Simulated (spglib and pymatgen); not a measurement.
## Sr$_{2}$FeIrO$_{6}$: one structure

An unreduced description of a crystal follows.

```
CELL_PARAMETERS angstrom
      8.29388     1.62595     4.55833
     -2.80053     4.82737     0.00000
      2.73853     1.62595     4.55833
ATOMIC_POSITIONS crystal
  Fe 0.73007 0.09635 0.45547
  Ir 0.73007 0.59635 0.95547
  O  0.22671 0.87657 0.19382
  O  0.23343 0.31613 0.71712
  O  0.68264 0.83926 0.79636
  O  0.74530 0.37452 0.66564
  O  0.71484 0.81818 0.24530
  O  0.77750 0.35344 0.11458
  Sr 0.22915 0.84615 0.70751
  Sr 0.23099 0.34655 0.20343
```

Question: Find the space group, the conventional cell and the occupied Wyckoff positions.

Answer: Triclinic, point group -1, Pearson symbol aP10; the primitive cell holds 10 atoms. Sites, in one of the equivalent choices of origin:

Space group P-1 (No. 2); a = 5.555 Å, b = 5.558 Å, c = 5.561 Å, α = 60.13°, β = 60.50°, γ = 60.29°

| atom | site | symmetry | x | y | z |
|---|---|---|---|---|---|
| Sr | 2i | 1 | 0.2493 | 0.2498 | 0.2511 |
| Fe | 1h | -1 | 0.5000 | 0.5000 | 0.5000 |
| Ir | 1a | -1 | 0.0000 | 0.0000 | 0.0000 |
| O | 2i | 1 | 0.7629 | 0.2218 | 0.2746 |
| O | 2i | 1 | 0.2903 | 0.7571 | 0.2065 |
| O | 2i | 1 | 0.2164 | 0.2802 | 0.7350 |

Coordinates from mp-1208946 of the Materials Project (computed, not measured). Analysis: spglib and pymatgen, 0.01 Å.
